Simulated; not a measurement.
# KNbTe3 (built on the sites of a database entry of KNbO3): following an unstable mode

Wanted: the energy along a soft mode of KNbTe3 (built on the sites of a database entry of KNbO3) and the structure at the end.

Method: DFT PBEsol, scalar-relativistic, plane waves, PAW.

The structure was built from a prototype and need not be the compound's stable phase.

### Step 1. The structure

It takes space group P4mm (No. 99, tetragonal). The conventional cell has a = 5.330 Å, b = 5.330 Å, c = 5.746 Å, α = 90.00°, β = 90.00°, γ = 90.00°. K has 12 Te at 3.80 to 4.00 Å nearest. Nearest to Nb lie 6 Te at 2.52 to 3.22 Å. Nearest to Te lie 2 Nb at 2.52 to 3.22 Å and 4 K at 3.80 Å. Te has 2 Nb at 2.76 Å and 4 K at 3.84 to 4.00 Å nearest. Farther neighbours and most contacts between anions are not listed.

Structure file:

```cif
data_structure
_symmetry_space_group_name_H-M 'P4mm'
_symmetry_Int_Tables_number 99
_cell_length_a 5.3301
_cell_length_b 5.3301
_cell_length_c 5.7465
_cell_angle_alpha 90.000
_cell_angle_beta 90.000
_cell_angle_gamma 90.000
_cell_volume 163.26
loop_
_atom_site_label
_atom_site_type_symbol
_atom_site_symmetry_multiplicity
_atom_site_Wyckoff_symbol
_atom_site_fract_x
_atom_site_fract_y
_atom_site_fract_z
_atom_site_occupancy
K1 K 1 a 0.00000 0.00000 0.97396 1
Nb1 Nb 1 b 0.50000 0.50000 0.62073 1
Te1 Te 1 b 0.50000 0.50000 0.06011 1
Te2 Te 2 c 0.50000 0.00000 0.49360 1
```

### Step 2. Modes at Γ

The cell comes from relaxations at this level that are not shown. The zone centre is the only wavevector solved here; it holds the modes that light can see, as far as symmetry allows. No field response is asked, since the mesh shows no gap.

Contents of input.yaml:

```yaml
crystal:
  lattice:
    - [5.3301322801, 0.0, 0.0]
    - [0.0, 5.3301322801, 0.0]
    - [0.0, 0.0, 5.7464809201]
  atoms:
    - { symbol: K, position: [0.0, 0.0, -0.0260433581] }
    - { symbol: Nb, position: [0.5, 0.5, 0.6207267581] }
    - { symbol: Te, position: [0.5, 0.5, 0.0601097892] }
    - { symbol: Te, position: [0.5, 0.0, 0.4936034054] }
    - { symbol: Te, position: [0.0, 0.5, 0.4936034054] }
kpoints:
  mp_grid: { grid: [8, 8, 6] }
hamiltonian:
  xc: pbesol
scf:
  occupations: { method: methfessel_paxton, width: 0.2 }
output:
  eigenvalues: true
phonons:
  method: dfpt
```

Started as:

```
dft run input.yaml --threads 8 --pin off --max-ram 14336MiB --backend cpu --events-out ev --progress --plain --runs-dir out
```

Numbers of over 12 decimals in the logs are rounded to 6 here.

The log of the run:

```text
zone centre: on kpoints.mp_grid the ground state, and the responses unless they are solved on pairs of k-points, stand on 100 of the mesh's 384 k-points, reduced under 4 symmetry operations, with k and −k counted as one. Each operation leaves every solved displacement unchanged or reverses it
Engine: dft, aarch64-unknown-linux-gnu
Pseudopotentials: kind: paw
Pseudopotential: K, paw, valence charge 9, recommended cutoff 420 eV (normal), K.paw
Pseudopotential: Nb, paw, valence charge 13, recommended cutoff 420 eV (normal), Nb.paw
Pseudopotential: Te, paw, valence charge 16, recommended cutoff 420 eV (normal), Te.paw
Functional definition: PBEsol
  exchange = pbesol_x
  correlation = pbesol_c
Crystal: 5 atoms, lattice volume = 163.259 Å³
Basis set: ecut = 420 eV, 3155 PW (Γ), exchange–correlation on 72×72×80 points (8 copies of the dense FFT grid, shifted against one another)
Bands: 42, of which v1, the nominal top of the filled ones, is band 35 counted from 1 (34 counted from 0)
Symmetry: 8 space group operations
k-points: 100 of 384 (irreducible under 4 space group operations, time reversal used)
Non-local potential: K, projectors of the file, l = 0: 3, l = 1: 2, l = 2: 2
Non-local potential: Nb, projectors of the file, l = 0: 3, l = 1: 2, l = 2: 2, l = 3: 1
Non-local potential: Te, projectors of the file, l = 0: 2, l = 1: 2, l = 2: 2, l = 3: 2
PAW form: soft (Blöchl's): semilocal exchange-correlation on the pseudo side does not see the compensation charge
PAW frozen core: K, regenerated for the run's functional, and the local potential with it (the file was generated under x = pbe(κ = 0.804, μ = 0.219515), c = pbe(β = 0.066725))
PAW frozen core: Nb, regenerated for the run's functional, and the local potential with it (the file was generated under x = pbe(κ = 0.804, μ = 0.219515), c = pbe(β = 0.066725))
PAW frozen core: Te, regenerated for the run's functional, and the local potential with it (the file was generated under x = pbe(κ = 0.804, μ = 0.219515), c = pbe(β = 0.066725))
PAW one-centre angular grid: K, 110 points (default); XC on 64 Gauss nodes
PAW one-centre angular grid: Nb, 590 points (default); XC on 64 Gauss nodes
PAW one-centre angular grid: Te, 590 points (default); XC on 64 Gauss nodes
Initial density: superposition of atomic densities (neutral atoms: chi_scale 0, normalization atom), corrected by the library's trained network
Initial wavefunctions: pseudopotential atomic-orbital guess
Functional: x = pbesol(κ = 0.804, μ = 0.123457), c = pbesol(β = 0.046)
SCF iter   1: F=—  HF=-26717.887578 eV  |F-HF|=—  |Δ(HF+E_count)|=         —  Δρ=4.39e-3  dr2=9.50e-2  ethr=1.77e-3  ⟨swp⟩=6.6  Hψ=16295  notcnv=0
preconditioner: auto → LDOS  [metal: Δε(μ)=0.024 eV  Ē_g=8.825 eV  σ=0.200 eV  W_gap=0.10  n_scr=32 (ndim 8)  ℏωp=15.9 eV  f_vac=0.045  D(μ)=1.95/eV (n_scr^D=6)  β→1.0]
SCF iter   2: F=—  HF=-26717.884267 eV  |F-HF|=—  |Δ(HF+E_count)|=   3.31e-3  S|Δr|=    0.00e0  Δρ=3.80e-3  dr2=8.38e-2  ethr=1.36e-4  ⟨swp⟩=2.0  Hψ=8535  notcnv=0  defer=8
SCF iter   3: F=—  HF=-26717.868368 eV  |F-HF|=—  |Δ(HF+E_count)|=   1.59e-2  S|Δr|=    0.00e0  Δρ=8.77e-4  dr2=3.53e-3  ethr=1.20e-4  ⟨swp⟩=2.0  Hψ=5948  notcnv=0  defer=8
SCF iter   4: F=—  HF=-26717.867925 eV  |F-HF|=—  |Δ(HF+E_count)|=   4.43e-4  S|Δr|=    0.00e0  Δρ=1.67e-4  dr2=4.64e-5  ethr=5.05e-6  ⟨swp⟩=2.0  Hψ=7509  notcnv=0  defer=8
SCF iter   5: F=—  HF=-26717.867940 eV  |F-HF|=—  |Δ(HF+E_count)|=   1.45e-5  S|Δr|=    0.00e0  Δρ=6.37e-5  dr2=1.03e-5  ethr=6.63e-8  ⟨swp⟩=2.0  Hψ=7678  notcnv=0  defer=8
SCF iter   6: F=—  HF=-26717.867936 eV  |F-HF|=—  |Δ(HF+E_count)|=   3.59e-6  S|Δr|=    0.00e0  Δρ=1.13e-5  dr2=2.26e-7  ethr=1.48e-8  ⟨swp⟩=2.0  Hψ=7585  notcnv=0  defer=8
SCF iter   7: F=—  HF=-26717.867939 eV  |F-HF|=—  |Δ(HF+E_count)|=   3.28e-6  S|Δr|=    0.00e0  Δρ=3.37e-6  dr2=1.32e-8  ethr=3.23e-10  ⟨swp⟩=2.0  Hψ=7719  notcnv=0
SCF iter   8: F=—  HF=-26717.867939 eV  |F-HF|=—  |Δ(HF+E_count)|=   8.17e-9  S|Δr|=    0.00e0  Δρ=9.44e-7  dr2=1.36e-9  ethr=1.88e-11  ⟨swp⟩=2.0  Hψ=6917  notcnv=0
SCF iter   9: F=—  HF=-26717.867939 eV  |F-HF|=—  |Δ(HF+E_count)|=  1.38e-10  S|Δr|=    0.00e0  Δρ=2.48e-7  dr2=8.94e-11  ethr=1.95e-12  ⟨swp⟩=2.0  Hψ=7577  notcnv=0
SCF iter  10: F=-26717.867939 eV  HF=-26717.867939 eV  |F-HF|=0.00e0  |Δ(HF+E_count)|=  1.82e-11  S|Δr|=    0.00e0  Δρ=5.39e-8  dr2=3.75e-12  ethr=1.00e-12  ⟨swp⟩=9.9  Hψ=22364  notcnv=0
SCF 1 converged in 10 iterations: F = -26717.867939 eV  dr2 = 3.75e-12
  greatest PAW one-centre occupation: 0.998 electrons in one spin orbital (limit 2), on the Te atom at site 2 (counted from 0), in its partial waves of l = 2
DFPT response loops at Γ: preconditioner auto → Kerker (q_TF=auto, 2.369 Å⁻¹) (partly filled bands, converged f_vac=0.036); β = 1.00, the filter's whole step (`scf.mixing.beta` (0.50) is not read by the response loops under this deck's `scf.mixing.preconditioner`; to damp them name `kerker` or `kerker_dos`, under which they read `scf.mixing.beta`, and type it under 1.00, their step now; both keys bind the ground state too); Broyden in place of MSR1
SCF converged after 10 iterations
Stability not checked: this state was not tested for a lower state beside it, because cold or Methfessel-Paxton smearing, or corrected tetrahedra, fill the levels in a way that the test cannot read (fill_not_monotonic; see scf.lower_state_search)
Free energy (F): -26717.867939 eV
Harris-Foulkes:  -26717.867939 eV  (|F-HF|=0.00e0)
Internal energy: -26717.867980 eV  (E = F + TS)
E sigma→0 (E₀):  -26717.867950 eV
Entropy (-TS):   0.000041 eV (0.008 meV/atom)
Fermi energy:    8.205851 eV
Step filling:    the computed levels leave a gap of 0.0085 eV = 0.0 smearing widths at the electron count; against every level under it full and every level over it empty, smearing changes F+E_penalty+E_count by -2.130 meV and its σ→0 estimate by -2.140 meV
--- Per-component energies (eV) ---
  E_band       = -1088.138595
  E_kinetic    = 1190.198115
  E_local      = -6133.811342  (includes V_loc(G=0)·N_el)
  E_nonlocal   = -787.018017
  E_hartree    = 3305.191640
  E_xc         = -677.119751
  E_vxc        = -687.457102  (∫ρ·V_xc dr)
  E_paw        = -17534.703232  (= ΣΔE_a)
  E_vpaw       = -1280.432998  (= ΣTr[D̂ρ^β])
  E_aug_tail   = -0.000574  (compensation charges beyond the density's cutoff)
  E_ewald      = -6082.025859
  E_core_change = 1.421040  (= ΣΔE_core)
  E_smearing   = 0.000041  (= −TS)
  E_closure    = 0.000000  (closes the sum)
  Σ components = -26717.867939   (vs F -26717.867939, Δ=0.00e0)
--- Band table (eV; the first three rows and the last of 100) ---
  k-point 0: bands = [... 31 lower, 6.3924, 6.9528, 7.3718, 7.4313, 7.4313, 8.9596, 9.3657, 9.3657, ... 3 higher]
  k-point 1: bands = [... 31 lower, 6.2955, 6.5239, 7.3788, 7.5070, 7.5070, 9.3842, 9.3842, 9.4734, ... 3 higher]
  k-point 2: bands = [... 31 lower, 5.9899, 6.1184, 7.3930, 7.6472, 7.6472, 9.4177, 9.4177, 9.8253, ... 3 higher]
  k-point 99: bands = [... 31 lower, 4.8580, 8.1672, 8.1672, 8.7560, 8.7597, 8.7597, 8.9102, 10.8834, ... 3 higher]
--- Phonons (Γ-DFPT): 9 representative perturbations + reference, on 100 of 384 k-points (Σ response iterations 29) ---
  k mesh reduced under 4 symmetry operations, with k and −k counted as one. Each operation leaves every solved displacement unchanged or reverses it
  ASR residual: 9.923e-5 → 0.000e0 eV/Å²; symmetrization residual: 2.475e-5 eV/Å²
  ASR residual per site (eV/Å²): 5.30e-5 2.91e-5 9.92e-5 5.07e-5 5.07e-5
  Γ frequencies (cm⁻¹): -32.47 -32.47 0.00 0.00 0.00 51.56 60.29 61.62 61.62 78.77 78.77 84.10 182.03 182.03 247.16
  non-analytic LO–TO correction: not included (Born effective charges unavailable; polar crystals: no LO–TO splitting at Γ)
```

The job ended after 2.9 min (8 threads of Arm Neoverse N1, shared host; peak memory 2.6 GiB; 22 min of CPU time).

Numbers from this step:

```
volume per atom                                         : 32.65 Å³
gap on the k-mesh                                       : 0 eV
sum-rule residual before enforcement                    : 9.92e-5 eV/Å²
point group                                             : 4mm
highest optical mode at the zone centre (no LO-TO term) : 247.2 cm⁻¹
lowest optical zone-centre mode                         : -32.47 cm⁻¹
```

Patterns of degenerate modes are one choice out of their space. Modes at Γ, with each element's share of the kinetic energy (negative means imaginary):

| mode | frequency (cm⁻¹) | symmetry | K % | Nb % | Te % |
| --- | --- | --- | --- | --- | --- |
| 1 | -32.5 | E | 0 | 18 | 82 |
| 2 | -32.5 | E | 0 | 18 | 82 |
| 3 | 0.0 | acoustic | 8 | 18 | 74 |
| 4 | 0.0 | acoustic | 8 | 18 | 74 |
| 5 | 0.0 | acoustic | 8 | 18 | 74 |
| 6 | 51.6 | B1 | 0 | 0 | 100 |
| 7 | 60.3 | A1 | 89 | 5 | 7 |
| 8 | 61.6 | E | 37 | 22 | 41 |
| 9 | 61.6 | E | 37 | 22 | 41 |
| 10 | 78.8 | E | 55 | 5 | 39 |
| 11 | 78.8 | E | 55 | 5 | 39 |
| 12 | 84.1 | A1 | 4 | 21 | 76 |
| 13 | 182.0 | E | 0 | 36 | 64 |
| 14 | 182.0 | E | 0 | 36 | 64 |
| 15 | 247.2 | A1 | 0 | 57 | 43 |

Displacements in mode 1 (-32.5 cm⁻¹), the largest set to 1:
```
K1  -0.03  0.00  0.00
Nb2 -0.60  0.10  0.00
Te3 -0.36  0.06  0.00
Te4  1.00  0.03  0.00
Te5 -0.20 -0.17  0.00
```

Displacements in mode 6 (51.6 cm⁻¹), the largest set to 1:
```
K1   0.00  0.00  0.00
Nb2  0.00  0.00  0.00
Te3  0.00  0.00  0.00
Te4  0.00  0.00  1.00
Te5  0.00  0.00 -1.00
```

Before it was imposed, the acoustic sum rule was missed by 9.9e-5 eV/Å². Small misses are needed for a sound result but don't prove that mesh and cutoff are converged. The lowest optical mode is imaginary, 32.5i cm⁻¹, so the energy falls along it.

### Step 3. The mode frozen in, largest atomic shift 0 Å

The mode followed lies at Γ with frequency 32.5i cm⁻¹ and is 2-fold degenerate, the softest among the wavevectors solved. At small amplitude the distorted cell has space group no. 6 by a symmetry search on the positions. The undistorted cell that holds it gives the zero of energy on the same k mesh.

input.yaml, the sections that differ from step 2:

```yaml
crystal:
  lattice:
    - [5.3301322801, 0.0, 0.0]
    - [0.0, 5.3301322801, 0.0]
    - [0.0, 0.0, 5.7464809201]
  atoms:
    - { symbol: K, position: [0.0, 0.0, 0.9739566419] }
    - { symbol: Nb, position: [0.5, 0.5, 0.6207267581] }
    - { symbol: Te, position: [0.5, 0.5, 0.0601097892] }
    - { symbol: Te, position: [0.5, 0.0, 0.4936034054] }
    - { symbol: Te, position: [0.0, 0.5, 0.4936034054] }
output:
  forces: true
  stress: true
  eigenvalues: true
# kpoints, hamiltonian, scf: as in step 2
# phonons: removed
```

The log of the run:

```text
[...]
Crystal: 5 atoms, lattice volume = 163.259 Å³
Basis set: ecut = 420 eV, 3155 PW (Γ), exchange–correlation on 72×72×80 points (8 copies of the dense FFT grid, shifted against one another)
Bands: 42, of which v1, the nominal top of the filled ones, is band 35 counted from 1 (34 counted from 0)
Symmetry: 8 space group operations
[...]
k-points: 60 of 384 (time reversal used)
[...]
k-point 0: bands = [... 31 lower, 6.3924, 6.9528, 7.3718, 7.4313, 7.4313, 8.9596, 9.3658, 9.3658, ... 3 higher]
  k-point 1: bands = [... 31 lower, 6.2956, 6.5240, 7.3788, 7.5070, 7.5070, 9.3842, 9.3842, 9.4734, ... 3 higher]
  k-point 2: bands = [... 31 lower, 5.9900, 6.1184, 7.3930, 7.6472, 7.6472, 9.4177, 9.4177, 9.8253, ... 3 higher]
  k-point 59: bands = [... 31 lower, 4.8581, 8.1672, 8.1672, 8.7560, 8.7597, 8.7597, 8.9102, 10.8834, ... 3 higher]
[key lines of the parts left out:]
SCF converged after 7 iterations
Free energy (F): -26717.867939 eV
Fermi energy:    8.205871 eV
P = ⅓ Tr σ = -0.0013 GPa (-0.013 kbar)
```

Elapsed: 8.2 s, on 8 threads; peak memory 0.78 GiB.

Numbers from this step:

* pressure: -0.001329 GPa
* energy from the undistorted cell: 0 meV/atom

The run ends at a pressure of 0.00 GPa, with forces up to 6.3e-4 eV/Å.

### Step 4. The mode frozen in, largest atomic shift 0.32 Å

The atoms are moved along the unstable eigenvector, the largest shift by 0.32 Å, with the cell fixed.

Contents of input.yaml:

```yaml
crystal:
  lattice:
    - [5.3301322801, 0.0, 0.0]
    - [0.0, 5.3301322801, 0.0]
    - [0.0, 0.0, 5.7464809201]
  atoms:
    - { symbol: K, position: [0.0, 0.0015532601, 0.9739566419] }
    - { symbol: Nb, position: [0.5, 0.5358736096, 0.6207267581] }
    - { symbol: Te, position: [0.5, 0.5215543268, 0.0601097892] }
    - { symbol: Te, position: [0.5, 0.0118859648, 0.4936034054] }
    - { symbol: Te, position: [0.0, 0.4399639665, 0.4936034054] }
kpoints:
  mp_grid: { grid: [8, 8, 6] }
hamiltonian:
  xc: pbesol
scf:
  occupations: { method: methfessel_paxton, width: 0.2 }
output:
  forces: true
  stress: true
  eigenvalues: true
  write_density: true
  write_potential: true
  elf: true
  volumetric_format: npy
```

The log of the run:

```text
[...]
Crystal: 5 atoms, lattice volume = 163.259 Å³
Basis set: ecut = 420 eV, 3155 PW (Γ), exchange–correlation on 72×72×80 points (8 copies of the dense FFT grid, shifted against one another)
Bands: 42, of which v1, the nominal top of the filled ones, is band 35 counted from 1 (34 counted from 0)
Symmetry: 2 space group operations
[...]
k-points: 130 of 384 (time reversal used)
[...]
k-point 0: bands = [... 31 lower, 6.4388, 6.7488, 6.8960, 7.3259, 7.8328, 8.8933, 9.4542, 9.7368, ... 3 higher]
  k-point 1: bands = [... 31 lower, 6.3494, 6.4376, 6.8886, 7.3125, 7.9959, 9.2849, 9.5697, 9.7106, ... 3 higher]
  k-point 2: bands = [... 31 lower, 5.9860, 6.2083, 6.8812, 7.4567, 8.3060, 9.3721, 9.6378, 9.9162, ... 3 higher]
  k-point 129: bands = [... 31 lower, 5.1705, 7.7226, 8.1274, 8.7049, 8.7139, 8.8803, 9.1489, 10.8844, ... 3 higher]
[key lines of the parts left out:]
SCF converged after 7 iterations
Free energy (F): -26717.902550 eV
Fermi energy:    8.223218 eV
P = ⅓ Tr σ = -0.1187 GPa (-1.187 kbar)
```

The job ended after 25 s (8 threads; peak memory 1.1 GiB; 3.2 min of CPU time).

This step gave:

| Property | Result |
| --- | --- |
| pressure | -0.1187 GPa |
| energy from the undistorted cell | -6.927 meV/atom |

The energy, extrapolated to zero smearing, is -6.93 meV/atom against the undistorted cell.

The run ends at a pressure of -0.12 GPa, with forces up to 0.14 eV/Å.

### Step 5. Energy along the mode, all amplitudes (two of the runs are shown above)

An imaginary frequency means negative curvature, so the energy should fall and then rise again as anharmonic terms take over.

This step gave:

* depth at the lowest point sampled: 6.927 meV/atom
* largest atomic shift at that point: 0.32 Å

The energy from the parent by largest atomic shift:

| largest atomic shift (Å) | energy from the parent (meV/atom) |
| --- | --- |
| 0.000 | 0 |
| 0.040 | -0.099 |
| 0.080 | -0.41 |
| 0.140 | -1.34 |
| 0.220 | -3.46 |
| 0.320 | -6.93 |
| 0.450 | -6.04 |
| 0.600 | 18.8 |

Displacement at unit largest shift by atom:

| atom | x (Å) | y (Å) | z (Å) | size |
| --- | --- | --- | --- | --- |
| K1 | 0.00 | 0.03 | 0.00 | 0.03 |
| Nb2 | 0.00 | 0.60 | 0.00 | 0.60 |
| Te3 | 0.00 | 0.36 | 0.00 | 0.36 |
| Te4 | 0.00 | 0.20 | 0.00 | 0.20 |
| Te5 | 0.00 | -1.00 | 0.00 | 1.00 |

The lowest of the steps tried is at 0.32 Å, 6.93 meV/atom below the parent; the bottom of the well need not coincide with a step.

(Continued in part 2 of 3.)

[Logs are printed without paths, hosts, clocks, repeated set-up lines and the standing remarks that a program may print on its own settings, such as how far it seeks lower states.]

[Hosts, paths, dates, database ids (printed as entryN), source tags and the programs' standing remarks are cut or masked in the printed files.]
